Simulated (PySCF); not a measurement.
Gas-phase reaction: 3 WF6 + 2 O3 ⇌ 3 WO2F2 + 6 F2

Energies from PySCF (xtb for GFN2), thermal terms from the rigid-rotor harmonic-oscillator model, ideal gas at 1 bar. † marks an energy on the PBE0/def2-TZVP geometry and frequencies; other levels use their own. MP2 freezes the core. All species are closed-shell singlets. W: scalar-relativistic def2 core potential, no spin-orbit coupling. WO2F2: computed as isolated molecules; such fragments, hydroxides, amides, oligomers or adducts are transient or little studied in the gas. MP2 isn't extrapolated to the basis-set limit. Strong static correlation: O3. Warning, point group unlike the PBE0 one: WO2F2 (GFN2-xTB).

```json
[
 {"level": "BLYP/def2-TZVP†", "ΔH°(298 K), kJ": "1938"},
 {"level": "GFN2-xTB", "ΔH°(298 K), kJ": "3456"},
 {"level": "MP2/def2-SVP†", "ΔH°(298 K), kJ": "1903"},
 {"level": "PBE/def2-SVP", "ΔH°(298 K), kJ": "2132"},
 {"level": "PBE/def2-TZVP†", "ΔH°(298 K), kJ": "?"},
 {"level": "PBE0/def2-QZVP†", "ΔH°(298 K), kJ": "?"},
 {"level": "LDA/def2-TZVP†", "ΔH°(298 K), kJ": "?"},
 {"level": "ωB97M-V/def2-TZVP†", "ΔH°(298 K), kJ": "?"}
]
```

Problem. What belongs in the gaps?

Solution. 
- PBE/def2-TZVP†, ΔH°(298 K), kJ: 2010
- PBE0/def2-QZVP†, ΔH°(298 K), kJ: 2027
- LDA/def2-TZVP†, ΔH°(298 K), kJ: 2318
- ωB97M-V/def2-TZVP†, ΔH°(298 K), kJ: 2003
